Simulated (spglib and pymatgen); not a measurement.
**TbCoGe in Pnma**

```cif
data_Co4Ge4Tb4
_chemical_formula_sum 'Tb4 Co4 Ge4'
_space_group_name_H-M_alt 'Pnma'
_space_group_IT_number 62
_space_group_name_Hall '-P 2ac 2n'
_cell_length_a 7.01822
_cell_length_b 4.30761
_cell_length_c 7.05257
_cell_angle_alpha 90.000
_cell_angle_beta 90.000
_cell_angle_gamma 90.000
loop_
_space_group_symop_operation_xyz
  'x, y, z'
  '-x, -y, -z'
  '-x+1/2, -y, z+1/2'
  'x+1/2, y, -z+1/2'
  'x+1/2, -y+1/2, -z+1/2'
  '-x+1/2, y+1/2, z+1/2'
  '-x, y+1/2, -z'
  'x, -y+1/2, z'
loop_
_atom_site_label
_atom_site_type_symbol
_atom_site_symmetry_multiplicity
_atom_site_Wyckoff_symbol
_atom_site_fract_x
_atom_site_fract_y
_atom_site_fract_z
_atom_site_occupancy
Tb1 Tb 4 c 0.02121 0.75000 0.29980 1
Co1 Co 4 c 0.15688 0.25000 0.06942 1
Ge1 Ge 4 c 0.29991 0.25000 0.39711 1
```

Q: Do the factor-group analysis of the Γ-point phonons.

A: Point group mmm, 12 atoms in the primitive cell, 36 modes. Γ = 6Ag + 3B1g + 6B2g + 3B3g + 3Au + 6B1u + 3B2u + 6B3u. Acoustic: B1u + B2u + B3u. IR active: 5B1u + 2B2u + 5B3u. Raman active: 6Ag + 3B1g + 6B2g + 3B3g. Silent: 3Au. (Labels as in phonopy's character tables, standard setting.)

Coordinates from mp-21144 of the Materials Project (computed, not measured). Analysis: spglib and pymatgen, 0.01 Å.
